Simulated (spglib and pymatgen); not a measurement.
This cell was written in a non-standard basis with a shifted origin.

```xyz
17
Lattice="-5.5718 0.0000 0.0000 0.0000 0.0000 8.5262 -2.7859 4.8254 8.5262" Properties=species:S:1:pos:R:3 pbc="T T T"
B     -6.3254     3.9209    12.1139
B     -3.5395     2.3125     9.2581
B     -6.3254     3.9209    14.9491
B     -6.3254     3.9209     9.2581
B     -3.5395     2.3125    12.1139
B     -3.5395     2.3125     6.4229
Rh    -2.1465     3.1167    10.6860
Rh    -4.9325     3.1167     7.8214
Rh    -2.1465     3.1167    13.5506
Rh    -4.9325     3.1167    13.5506
Rh    -4.9325     3.1167    10.6860
Rh    -3.5395     0.7040     5.0245
Rh    -2.1465     3.1167     7.8214
Rh    -3.5395     0.7040     2.1598
Rh    -3.5395     0.7040     7.8214
Tb    -0.7536     0.7040     8.9250
Tb    -0.7536     0.7040     3.9208
```

### Question
Determine the space group and list the independent atoms.

### Answer
Hexagonal, point group 6/mmm, Pearson symbol hP17; the primitive cell holds 17 atoms. Sites, in one of the equivalent choices of origin:

Space group P6/mmm (No. 191); a = b = 5.572 Å, c = 8.526 Å, α = β = 90.00°, γ = 120.00°

```tsv
atom	site	symmetry	x	y	z
Tb	2e	6mm	0.0000	0.0000	0.2935
B	2c	-6m2	0.3333	0.6667	0.0000
B	4h	3m.	0.3333	0.6667	0.3325
Rh	6i	2mm	0.5000	0.5000	0.1640
Rh	3g	mmm	0.5000	0.5000	0.5000
```

Coordinates from mp-1217714 of the Materials Project (computed, not measured). Analysis: spglib and pymatgen, 0.01 Å.
